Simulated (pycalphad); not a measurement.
All values are pycalphad results on the COST 507 light-alloy database (1999) (1 atm), not direct measurements. No gas phase is included, though pure Mg would boil below 1650 K. These are 1990s assessments: newer ones move some temperatures and phases. Kinetics are ignored, which matters at the lower temperatures.

Question: How does the equilibrium phase assembly of Mn-0.1729Mg (wt.%) change on cooling from 1650 K to 370 K?

Answer: 
| T (K) | phases above | phases below |
|---|---|---|
| 1513.6 | liquid | bcc + liquid |
| 1409.6 | bcc + liquid | fcc + liquid |
| 1360.4 | fcc + liquid | β-Mn + liquid |
| 980.0 | β-Mn + liquid | α-Mn + liquid |
| 923.8 | α-Mn + liquid | α-Mn + hcp |
Changes were sought between steps of 40 K, so a narrower field can be missed.
